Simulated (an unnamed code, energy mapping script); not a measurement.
## MnSe: J from the energies of magnetic orders

Wanted: the magnetic order of MnSe, its couplings and an estimate of its ordering temperature, by PBE+U (4 eV).

Program: the unnamed code. Level of theory: PBE with U = 4 eV on Mn d, ortho-atomic projectors; plane waves, U on orthogonalised atomic orbitals unless named otherwise, collinear spin, no spin–orbit coupling. Results are calculated unless marked as measured.

Experimental background.

“Structural and Magnetic Phase Transitions in MnTe-MnSe solid solutions” (2014, arxiv:1410.6562) quotes from earlier work for MnSe, NaCl-type cubic (powder): ordering temperature (Neel temperature of cubic phase) about 130 K [literature value; sample partly (30%) converted to NiAs phase below about 270 K, stacking …].

The database entry behind the starting cell differs from later determinations by our own check (about 0.4 % short), so it need not match the best structure at ambient conditions.

### 1. The structure

Symmetry: Fm-3m, No. 225, cubic system. Conventional cell: a = 5.440 Å, b = 5.440 Å, c = 5.440 Å, α = 90.00°, β = 90.00°, γ = 90.00°. Mn has 6 Se at 2.72 Å nearest. Nearest to Se lie 6 Mn at 2.72 Å. Farther neighbours and most contacts between anions are not listed.

A Hubbard U penalises fractional filling of the shell. It raises the cost of virtual hops to the neighbours, so couplings that rest on such hops usually weaken.

### 2. Probe run

One run in the crystal's own cell, under PBE with U = 3.6 eV on Mn d, ortho-atomic projectors, shows which elements keep a moment. Transition or f elements with 0.3 μB or more enter the spin model; moments induced on other atoms do not.

Input file input.yaml:

```yaml
crystal:
  lattice:
    - [0.0, 2.72, 2.72]
    - [2.72, 0.0, 2.72]
    - [2.72, 2.72, 0.0]
  atoms:
    - { symbol: Mn, position: [0.0, 0.0, 0.0], spin: 4.5 }
    - { symbol: Se, position: [0.5, 0.5, 0.5] }
magnetization:
  spin_polarized: true
kpoints:
  mp_grid: { grid: [8, 8, 8] }
hamiltonian:
  xc: pbe
  hubbard:
    sites: [{ species: Mn, l: d, u_eff: 3.6 }]
    projectors: ortho-atomic
scf:
  occupations: { method: fermi_dirac, width: 0.05 }
output:
  eigenvalues: true
```

The run is started by

```sh
> dft run input.yaml --threads 4 --pin off --max-ram 8192MiB --backend cpu --events-out ev --progress --plain --runs-dir out
```

Numbers of over 12 decimals in the logs are rounded to 6 here.

Output:

```text
Engine: dft, aarch64-unknown-linux-gnu
Pseudopotentials: kind: paw
Pseudopotential: Mn, paw, valence charge 15, recommended cutoff 420 eV (normal), Mn.paw
Pseudopotential: Se, paw, valence charge 16, recommended cutoff 420 eV (normal), Se.paw
Functional definition: PBE
  parameter kappa = 0.804
  parameter beta = 0.066725
  exchange = pbe_x(kappa = kappa, mu = beta*pi^2/3)
  correlation = pbe_c(beta = beta)
Crystal: 2 atoms, lattice volume = 40.247 Å³
Basis set: ecut = 420 eV, 749 PW (Γ)
Bands: 22, of which v1, the nominal top of the filled ones, is band 16 counted from 1 (15 counted from 0)
Symmetry: 48 space group operations
Space group: Fm-3m (ITA 225), of the structure as read, at distance tolerance 3.4e-5 Å
Magnetic group: BNS 225.116 (UNI 1618), of the structure as read, at distance tolerance 3.4e-5 Å
k-points: 29 of 512
Non-local potential: Mn, projectors of the file, l = 0: 3, l = 1: 2, l = 2: 3, l = 3: 1
Non-local potential: Se, projectors of the file, l = 0: 2, l = 1: 2, l = 2: 3, l = 3: 1
PAW form: soft (Blöchl's): semilocal exchange-correlation on the pseudo side does not see the compensation charge
PAW one-centre angular grid: Mn, 590 points (default); XC on 64 Gauss nodes
PAW one-centre angular grid: Se, 590 points (default); XC on 64 Gauss nodes
Initial density: superposition of atomic densities (chi_scale 0.1, normalization cell, long waves kept (reshape's long-wave potential 0.00 eV rms))
Starting moments: Σ|m| = 4.5 μB on 1 of 2 sites
Initial wavefunctions: pseudopotential atomic-orbital guess
Functional: x = pbe(κ = 0.804, μ = 0.219515), c = pbe(β = 0.066725)
SCF iter   1: F=—  HF=-9369.553593 eV  |F-HF|=—  |Δ(HF+E_count)|=         —  Δρ=1.24e-1 (↑7.72e-2 ↓1.24e-1)  dr2=1.77e1  dr2_m=2.63e-1  M=3.883 μB ∫|m|=3.885 μB  β_m=0.30  ethr=3.10e-3  ⟨swp⟩=5.2  Hψ=5241  notcnv=0
preconditioner: auto → Kerker (q_TF=auto, 2.612 Å⁻¹)  [metal: Δε(μ)=0.017 eV  Ē_g=10.249 eV  σ=0.050 eV  W_gap=0.09  n_scr=14 (ndim 8)  ℏωp=21.1 eV  f_vac=0.000  D(μ)=4.26/eV (n_scr^D=58)]
spin=Collinear: Kerker preconditioning applied to the charge; magnetization (m = ρ↑ − ρ↓) channel mixes plain (no charge-response kernel on spin).
SCF iter   2: F=—  HF=-9367.642652 eV  |F-HF|=—  |Δ(HF+E_count)|=    1.91e0  Δρ=3.54e-2 (↑3.54e-2 ↓2.37e-2)  dr2=4.22e-1  dr2_m=2.38e-1  M=4.946 μB ∫|m|=4.952 μB  β_m=1.00  ethr=3.10e-3  ⟨swp⟩=3.1  Hψ=3269  notcnv=0  defer=16
SCF iter   3: F=—  HF=-9367.682584 eV  |F-HF|=—  |Δ(HF+E_count)|=   3.99e-2  Δρ=1.40e-2 (↑1.40e-2 ↓1.03e-2)  dr2=1.59e-1  dr2_m=7.23e-3  M=4.997 μB ∫|m|=5.003 μB  β_m=1.00  ethr=1.36e-3  ⟨swp⟩=2.6  Hψ=2173  notcnv=0  defer=31
[...]
SCF iter   7: F=—  HF=-9367.860471 eV  |F-HF|=—  |Δ(HF+E_count)|=   9.31e-5  Δρ=5.99e-4 (↑5.99e-4 ↓4.44e-4)  dr2=2.30e-4  dr2_m=3.71e-5  M=5.000 μB ∫|m|=5.004 μB  β_m=0.79  ethr=2.50e-6  ⟨swp⟩=2.0  Hψ=2503  notcnv=0  defer=31
SCF iter   8: F=—  HF=-9367.860664 eV  |F-HF|=—  |Δ(HF+E_count)|=   1.93e-4  Δρ=1.31e-4 (↑9.17e-5 ↓1.31e-4)  dr2=2.02e-5  dr2_m=6.46e-7  M=5.000 μB ∫|m|=5.004 μB  β_m=0.90  ethr=7.42e-7  ⟨swp⟩=2.0  Hψ=1954  notcnv=0  defer=31
SCF iter   9: F=—  HF=-9367.860677 eV  |F-HF|=—  |Δ(HF+E_count)|=   1.32e-5  Δρ=6.89e-5 (↑6.89e-5 ↓4.09e-5)  dr2=3.47e-6  dr2_m=2.04e-7  M=5.000 μB ∫|m|=5.004 μB  β_m=0.95  ethr=6.51e-8  ⟨swp⟩=2.0  Hψ=1627  notcnv=0  defer=30
SCF iter  10: F=—  HF=-9367.860680 eV  |F-HF|=—  |Δ(HF+E_count)|=   2.56e-6  Δρ=1.46e-5 (↑1.34e-5 ↓1.46e-5)  dr2=4.07e-7  dr2_m=6.74e-9  M=5.000 μB ∫|m|=5.004 μB  β_m=0.97  ethr=1.12e-8  ⟨swp⟩=2.6  Hψ=1959  notcnv=0  defer=30
SCF iter  11: F=—  HF=-9367.860680 eV  |F-HF|=—  |Δ(HF+E_count)|=   3.30e-7  Δρ=6.15e-6 (↑6.15e-6 ↓4.75e-6)  dr2=4.12e-8  dr2_m=6.25e-10  M=5.000 μB ∫|m|=5.004 μB  β_m=0.81  ethr=3.23e-10  ⟨swp⟩=6.1  Hψ=5136  notcnv=0
SCF iter  12: F=-9367.860680 eV  HF=-9367.860680 eV  |F-HF|=1.55e-9  |Δ(HF+E_count)|=   5.54e-8  Δρ=2.78e-6 (↑2.78e-6 ↓1.81e-6)  dr2=7.48e-9  dr2_m=5.16e-10  M=5.000 μB ∫|m|=5.004 μB  ethr=1.33e-10  ⟨swp⟩=3.8  Hψ=3679  notcnv=0
SCF 1 converged in 12 iterations: F = -9367.860680 eV  dr2 = 7.48e-9
[...]
SCF converged after 12 iterations
Magnetization: 5.0000 μB (18.0000 up, 13.0000 down)
Absolute magnetization: 5.0002 μB (∫|ρ↑−ρ↓|, with the PAW one-centre terms)
Spin contamination: 0.0148 ħ² per cell (⟨S²⟩ above its minimum at these occupations)
Per-site moments (μB) at R_I (Å): [(4.552769, 1.122), (0.091682, 1.122)]
Free energy (F): -9367.860680 eV
Harris-Foulkes:  -9367.860680 eV  (|F-HF|=1.55e-9)
Internal energy: -9367.859965 eV  (E = F + TS)
E sigma→0 (E₀):  -9367.860323 eV
Entropy (-TS):   -0.000715 eV (-0.357 meV/atom)
Fermi energy:    11.259051 eV
--- Per-component energies (eV) ---
  E_band       = -656.515430
  E_kinetic    = 417.113209
  E_local      = -4403.528324  (includes V_loc(G=0)·N_el)
  E_nonlocal   = -343.009240
  E_hartree    = 2005.475128
  E_xc         = -215.428704
  E_vxc        = -240.365003  (∫ρ·V_xc dr)
  E_hubbard    = 0.527825  (on-site DFT+U / exact-exchange correction)
  E_vhub       = -8.452739  (the Hubbard potential's part of the band-sum identity)
  E_paw        = -3217.993165  (= ΣΔE_a)
  E_vpaw       = -89.220491  (= ΣTr[D̂ρ^β])
  E_aug_tail   = -0.000600  (compensation charges beyond the density's cutoff)
  E_ewald      = -3611.016093
  E_smearing   = -0.000715  (= −TS)
  E_closure    = 0.000000  (closes the sum)
  Σ components = -9367.860680   (vs F -9367.860680, Δ=0.00e0)
--- Band table (eV; the first three rows and the last of 58) ---
  k-point 0 ↑: bands = [... 12 lower, 5.4524, 5.5529, 5.5529, 9.8916, 9.8916, 9.8916, 12.2086, 19.4022, ... 2 higher]
  k-point 1 ↑: bands = [... 12 lower, 5.4053, 5.5260, 5.5260, 8.7295, 10.0707, 10.0707, 13.3559, 18.2086, ... 2 higher]
  k-point 2 ↑: bands = [... 12 lower, 5.1467, 5.6401, 5.6401, 7.3548, 10.4932, 10.4932, 14.2651, 17.7160, ... 2 higher]
  k-point 28 ↓: bands = [... 12 lower, 7.4684, 12.9831, 13.4648, 13.4648, 13.5150, 13.9468, 16.7711, 18.1805, ... 2 higher]
Occupation matrices written to <dir>
```

It took 1.4 s on 4 threads of Arm Neoverse V1, shared host; peak memory 0.34 GiB.

Spin moment in the sphere by atom:

| atom | spin moment in the sphere (μB) |
| --- | --- |
| Mn1 | 4.55 |
| Se2 | 0.09 |

The run ends ferromagnetic; Mn carries the moments.

### 3. A run to fix the orbital filling

A corrected shell can settle in several orbital fillings. One parallel run, with an occupation width a fifth wider than the orders use, therefore is to supply the occupation matrices. All orders start from them.

input.yaml, the sections that differ from step 2:

```yaml
hamiltonian:
  xc: pbe
  hubbard:
    sites: [{ species: Mn, l: d, u_eff: 4.0 }]
    projectors: ortho-atomic
scf:
  occupations: { method: fermi_dirac, width: 0.06 }
# crystal, magnetization, kpoints, output: as in step 2
```

Output:

```text
[...]
Crystal: 2 atoms, lattice volume = 40.247 Å³
Basis set: ecut = 420 eV, 749 PW (Γ)
Bands: 22, of which v1, the nominal top of the filled ones, is band 16 counted from 1 (15 counted from 0)
Symmetry: 48 space group operations
[...]
k-points: 29 of 512
[...]
Starting moments: Σ|m| = 4.5 μB on 1 of 2 sites
[...]
SCF iter   1: F=—  HF=-9369.311476 eV  |F-HF|=—  |Δ(HF+E_count)|=         —  Δρ=1.07e-1 (↑7.71e-2 ↓1.07e-1)  dr2=1.45e1  dr2_m=1.16e-1  M=4.124 μB ∫|m|=4.127 μB  β_m=0.30  ethr=3.10e-3  ⟨swp⟩=5.2  Hψ=5175  notcnv=0
[...]
SCF iter  10: F=-9367.803358 eV  HF=-9367.803358 eV  |F-HF|=2.15e-8  |Δ(HF+E_count)|=   4.43e-7  Δρ=7.87e-6 (↑7.87e-6 ↓6.42e-6)  dr2=4.45e-9  dr2_m=1.82e-8  M=5.000 μB ∫|m|=5.003 μB  ethr=3.23e-10  ⟨swp⟩=3.4  Hψ=4520  notcnv=0
SCF 1 converged in 10 iterations: F = -9367.803358 eV  dr2 = 4.45e-9
[...]
SCF converged after 10 iterations
Magnetization: 5.0000 μB (18.0000 up, 13.0000 down)
Absolute magnetization: 5.0002 μB (∫|ρ↑−ρ↓|, with the PAW one-centre terms)
[...]
Per-site moments (μB) at R_I (Å): [(4.565145, 1.122), (0.082440, 1.122)]
Free energy (F): -9367.803358 eV
[...]
Internal energy: -9367.802383 eV  (E = F + TS)
E sigma→0 (E₀):  -9367.802870 eV
Entropy (-TS):   -0.000975 eV (-0.488 meV/atom)
Fermi energy:    11.263076 eV
[...]
--- Band table (eV; the first three rows and the last of 58) ---
  k-point 0 ↑: bands = [... 12 lower, 5.2183, 5.3168, 5.3168, 9.9074, 9.9074, 9.9074, 12.2105, 19.4015, ... 2 higher]
  k-point 1 ↑: bands = [... 12 lower, 5.1774, 5.2917, 5.2917, 8.7345, 10.0778, 10.0778, 13.3602, 18.2094, ... 2 higher]
  k-point 2 ↑: bands = [... 12 lower, 4.9346, 5.4047, 5.4047, 7.3147, 10.4838, 10.4838, 14.2670, 17.7126, ... 2 higher]
  k-point 28 ↓: bands = [... 12 lower, 7.4839, 13.0887, 13.6234, 13.6234, 13.6581, 14.1153, 16.8032, 18.1804, ... 2 higher]
Occupation matrices written to <dir>
```

The job ended after 1.3 s (4 threads; peak memory 0.33 GiB).

Read from the output:

* final state: ferromagnetic
* electrons in the corrected shells: 5.270 e
* largest moment: 4.565 μB

### 4. Run 1 (parallel; cell A, 4 atoms)

Each cell gets its own parallel run on the same mesh, so that most of the mesh error cancels in the differences.

Input file input.yaml:

```yaml
crystal:
  lattice:
    - [0.0, -2.72, -2.72]
    - [-2.72, 0.0, -2.72]
    - [2.72, 2.72, -5.44]
  atoms:
    - { symbol: Mn, position: [0.5, 0.5, 0.5], spin: 4.5 }
    - { symbol: Mn, position: [0.0, 0.0, 0.0], spin: 4.5 }
    - { symbol: Se, position: [0.75, 0.75, 0.75] }
    - { symbol: Se, position: [0.25, 0.25, 0.25] }
magnetization:
  spin_polarized: true
kpoints:
  mp_grid: { grid: [8, 8, 8] }
hamiltonian:
  xc: pbe
  hubbard:
    sites:
      - { species: Mn, l: d, u_eff: 4.0 }
      - { site: 0, l: d, u_eff: 4.0, starting_ns: [{ spin: up, occupation_matrix: mn1_major }, { spin: down, occupation_matrix: mn1_minor }] }
      - { site: 1, l: d, u_eff: 4.0, starting_ns: [{ spin: up, occupation_matrix: mn1_major }, { spin: down, occupation_matrix: mn1_minor }] }
    projectors: ortho-atomic
    occupation_matrices:
      mn1_major:
        matrix:
          - [0.993, 0.0, 0.0, 0.0, 0.0]
          - [0.0, 0.998, 0.0, 0.0, 0.0]
          - [0.0, 0.0, 0.998, 0.0, 0.0]
          - [0.0, 0.0, 0.0, 0.993, 0.0]
          - [0.0, 0.0, 0.0, 0.0, 0.998]
      mn1_minor:
        matrix:
          - [0.109, 0.0, 0.0, 0.0, 0.0]
          - [0.0, 0.023, 0.0, 0.0, 0.0]
          - [0.0, 0.0, 0.023, 0.0, 0.0]
          - [0.0, 0.0, 0.0, 0.109, 0.0]
          - [0.0, 0.0, 0.0, 0.0, 0.023]
scf:
  occupations: { method: fermi_dirac, width: 0.05 }
output:
  eigenvalues: true
  write_density: true
  write_potential: true
  elf: true
  volumetric_format: npy
```

Output:

```text
[...]
Crystal: 4 atoms, lattice volume = 80.495 Å³
Basis set: ecut = 420 eV, 1527 PW (Γ)
Bands: 43, of which v1, the nominal top of the filled ones, is band 31 counted from 1 (30 counted from 0)
Symmetry: 24 space group operations
[...]
k-points: 65 of 512
[...]
Starting moments: Σ|m| = 9 μB on 2 of 4 sites
[...]
SCF iter   1: F=—  HF=-18738.813403 eV  |F-HF|=—  |Δ(HF+E_count)|=         —  Δρ=1.11e-1 (↑7.70e-2 ↓1.11e-1)  dr2=3.03e1  dr2_m=3.05e-1  M=8.248 μB ∫|m|=8.256 μB  β_m=0.30  ethr=3.10e-3  ⟨swp⟩=5.6  Hψ=18877  notcnv=0  defer=11
[...]
SCF iter   2: F=—  HF=-18735.295575 eV  |F-HF|=—  |Δ(HF+E_count)|=    3.52e0  Δρ=3.71e-2 (↑3.71e-2 ↓2.29e-2)  dr2=9.13e-1  dr2_m=4.93e-1  M=9.993 μB ∫|m|=10.005 μB  β_m=1.00  ethr=3.10e-3  ⟨swp⟩=3.1  Hψ=13301  notcnv=0  defer=340
[...]
spin=Collinear: Resta preconditioning applied to the charge; magnetization (m = ρ↑ − ρ↓) channel mixes plain (no charge-response kernel on spin).
SCF iter   3: F=—  HF=-18735.314450 eV  |F-HF|=—  |Δ(HF+E_count)|=   1.89e-2  Δρ=1.33e-2 (↑1.33e-2 ↓9.99e-3)  dr2=3.34e-1  dr2_m=9.99e-3  M=10.000 μB ∫|m|=10.011 μB  β_m=1.00  ethr=1.47e-3  ⟨swp⟩=2.5  Hψ=8128  notcnv=0  defer=402
[...]
SCF iter  11: F=-18735.607314 eV  HF=-18735.607314 eV  |F-HF|=2.26e-8  |Δ(HF+E_count)|=   1.62e-7  Δρ=3.13e-6 (↑3.13e-6 ↓2.90e-6)  dr2=2.62e-8  dr2_m=1.27e-10  M=10.000 μB ∫|m|=10.006 μB  ethr=1.61e-10  ⟨swp⟩=9.2  Hψ=22640  notcnv=0
SCF 1 converged in 11 iterations: F = -18735.607314 eV  dr2 = 2.62e-8
[...]
SCF converged after 11 iterations
Magnetization: 10.0000 μB (36.0000 up, 26.0000 down)
Absolute magnetization: 10.0003 μB (∫|ρ↑−ρ↓|, with the PAW one-centre terms)
[...]
Per-site moments (μB) at R_I (Å): [(4.564854, 1.122000), (4.564854, 1.122), (0.082900, 1.122000), (0.082900, 1.122)]
Free energy (F): -18735.607314 eV
[...]
Internal energy: -18735.606470 eV  (E = F + TS)
E sigma→0 (E₀):  -18735.606892 eV
Entropy (-TS):   -0.000844 eV (-0.211 meV/atom)
Fermi energy:    11.258101 eV
[...]
--- Specified on-site occupations, and those of the state reported ---
  electrons in the specified blocks: 10.5340 specified, 10.5413 found
  site 0 (l=d) ↓: largest change of an orbital's occupation 0.0004; electrons 0.2870 specified, 0.2889 found; spectral distance 0.0009
[...]
site 0 (l=d) ↑: largest change of an orbital's occupation 0.0004; electrons 4.9800 specified, 4.9817 found; spectral distance 0.0008
[...]
--- Band table (eV; the first three rows and the last of 130) ---
  k-point 0 ↑: bands = [... 27 lower, 5.3167, 5.5843, 5.5843, 6.5084, 9.9076, 9.9076, 9.9077, 11.1008, ... 8 higher]
  k-point 1 ↑: bands = [... 27 lower, 5.2950, 5.5702, 5.5702, 6.5386, 9.5087, 9.9522, 9.9522, 11.0495, ... 8 higher]
  k-point 2 ↑: bands = [... 27 lower, 5.2917, 5.5304, 5.5304, 6.6463, 8.7348, 10.0780, 10.0780, 10.9087, ... 8 higher]
  k-point 64 ↓: bands = [... 27 lower, 13.4859, 13.5430, 13.5627, 13.7670, 13.8792, 13.9971, 14.0981, 14.1358, ... 8 higher]
Occupation matrices written to <dir>
```

The job ended after 9.6 s (4 threads; peak memory 0.66 GiB; 36 s of CPU time).

Spin moment in the sphere by atom:

| atom | spin moment in the sphere (μB) |
| --- | --- |
| Mn1 | 4.56 |
| Mn2 | 4.56 |
| Se3 | 0.08 |
| Se4 | 0.08 |

The run ends ferromagnetic.

Spin density in the ac plane at fractional y = 0.000, with atoms of Mn within 0.2 Å of it.

Ten even steps from '0' (0.0 e/Å³) to '9' (8.2 e/Å³), each cell a mean:
```
75100000000014
22100000000001
00000000000000
00000000000000
00000000000000
00000000000000
00000000000000
00000000000000
00000000000000
00000000000000
00000000000000
00000000000000
00000000000000
00000000000000
00000000000000
00000000000000
00000000000000
00000000000000
00000000000000
00000000000000
00000000000000
10000000000011
52000000000025
95100000000027
```
Columns run along a (3.8 Å), rows up along c (6.7 Å). Atoms in or near the plane, at fractional coordinates: Mn at (0.00, 0.00).

ELF in the ac plane at fractional y = 0.000, with atoms of Mn within 0.2 Å of it. It is the smooth field of the valence electrons, not physical close to the nuclei.

Values, 24 rows by 14 columns, each cell a mean:
```
0.84 0.79 0.57 0.28 0.13 0.15 0.18 0.19 0.18 0.16 0.13 0.23 0.52 0.74
0.65 0.64 0.47 0.24 0.14 0.23 0.33 0.39 0.39 0.32 0.21 0.15 0.30 0.51
0.34 0.35 0.26 0.16 0.18 0.38 0.55 0.64 0.64 0.59 0.45 0.26 0.16 0.22
0.14 0.14 0.13 0.14 0.28 0.54 0.69 0.74 0.74 0.73 0.68 0.52 0.27 0.15
0.14 0.11 0.12 0.18 0.37 0.62 0.73 0.77 0.77 0.77 0.76 0.69 0.50 0.28
0.20 0.11 0.10 0.18 0.39 0.64 0.74 0.78 0.79 0.79 0.78 0.75 0.65 0.45
0.24 0.11 0.08 0.14 0.34 0.60 0.72 0.78 0.80 0.80 0.79 0.77 0.69 0.53
0.28 0.11 0.06 0.08 0.22 0.48 0.66 0.76 0.79 0.80 0.80 0.77 0.70 0.56
0.26 0.11 0.05 0.06 0.13 0.31 0.53 0.69 0.75 0.78 0.78 0.75 0.67 0.52
0.20 0.10 0.06 0.06 0.08 0.16 0.30 0.51 0.63 0.69 0.70 0.67 0.57 0.41
0.13 0.10 0.09 0.09 0.09 0.10 0.14 0.25 0.37 0.47 0.50 0.47 0.37 0.25
0.12 0.13 0.17 0.20 0.19 0.15 0.12 0.13 0.17 0.24 0.27 0.26 0.20 0.15
0.15 0.24 0.36 0.44 0.44 0.38 0.29 0.17 0.12 0.10 0.11 0.11 0.10 0.10
0.23 0.40 0.56 0.63 0.65 0.62 0.53 0.35 0.20 0.10 0.07 0.06 0.07 0.11
0.33 0.54 0.68 0.74 0.76 0.75 0.71 0.60 0.42 0.20 0.08 0.05 0.06 0.13
0.38 0.60 0.73 0.78 0.80 0.80 0.78 0.72 0.60 0.35 0.14 0.06 0.06 0.14
0.37 0.60 0.73 0.78 0.80 0.80 0.79 0.76 0.68 0.48 0.23 0.09 0.07 0.13
0.29 0.53 0.71 0.77 0.79 0.79 0.79 0.77 0.72 0.56 0.31 0.14 0.09 0.12
0.21 0.40 0.64 0.74 0.77 0.78 0.78 0.77 0.73 0.57 0.32 0.16 0.11 0.12
0.13 0.20 0.42 0.63 0.73 0.75 0.75 0.74 0.68 0.48 0.25 0.14 0.12 0.12
0.23 0.16 0.20 0.39 0.58 0.67 0.68 0.66 0.57 0.35 0.17 0.16 0.24 0.27
0.52 0.37 0.19 0.18 0.31 0.44 0.48 0.46 0.38 0.22 0.14 0.26 0.47 0.56
0.79 0.65 0.37 0.16 0.15 0.20 0.22 0.22 0.20 0.15 0.15 0.35 0.64 0.78
0.88 0.79 0.52 0.23 0.12 0.13 0.13 0.12 0.13 0.12 0.14 0.34 0.66 0.84
```
Columns run along a (3.8 Å), rows up along c (6.7 Å). Atoms in or near the plane, at fractional coordinates: Mn at (0.00, 0.00).

(Continued in part 2 of 3.)

[Logs and program files are shortened in this print: banners, set-up blocks, solver, clock and traceback lines can be left out without a mark of their own.]

[Logs are printed without paths, hosts, clocks, repeated set-up lines and the standing remarks that a program may print on its own settings, such as how far it seeks lower states.]

[Hosts, paths, dates, database ids (printed as entryN), source tags and the programs' standing remarks are cut or masked in the printed files.]

[Where a cell is said to come from a database of computed structures, the database is the Materials Project.]
